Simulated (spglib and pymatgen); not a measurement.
## Cs2LiErCl6: a form to analyse

This cell was written in a non-standard basis with a shifted origin.

```yaml
crystal:
  lattice:
    - [-1.52523, -7.14840, -1.62149]
    - [-8.42964, -7.49442, 6.39848]
    - [-8.47379, -9.78931, -0.72801]
  atoms:
    - { symbol: Cl, position: [0.64874, 0.31567, 0.42052] }
    - { symbol: Cl, position: [0.15272, 0.31567, 0.91654] }
    - { symbol: Cl, position: [0.65670, 0.81965, 0.41256] }
    - { symbol: Cl, position: [0.64874, 0.81965, 0.91654] }
    - { symbol: Cl, position: [0.14476, 0.31567, 0.42052] }
    - { symbol: Cl, position: [0.15272, 0.81965, 0.41256] }
    - { symbol: Cs, position: [0.15073, 0.81766, 0.91654] }
    - { symbol: Cs, position: [0.65073, 0.31766, 0.91654] }
    - { symbol: Er, position: [0.40073, 0.06766, 0.91654] }
    - { symbol: Li, position: [0.90073, 0.56766, 0.91654] }
```

**Question.** Find the space group, the conventional cell and the occupied Wyckoff positions.

**Answer.** Cubic, point group m-3m, Pearson symbol cF40; the primitive cell holds 10 atoms. Sites, in one of the equivalent choices of origin:

Space group Fm-3m (No. 225); a = 10.5882 Å, b = 10.5882 Å, c = 10.5882 Å, α = 90.00°, β = 90.00°, γ = 90.00°

| atom | site | symmetry | x | y | z |
|---|---|---|---|---|---|
| Cs | 8c | -43m | 0.2500 | 0.2500 | 0.2500 |
| Li | 4b | m-3m | 0.5000 | 0.5000 | 0.5000 |
| Er | 4a | m-3m | 0.0000 | 0.0000 | 0.0000 |
| Cl | 24e | 4m.m | 0.0000 | 0.0000 | 0.2480 |

Coordinates from mp-1111446 of the Materials Project (computed, not measured). (spglib and pymatgen; tolerance 0.01 Å.)
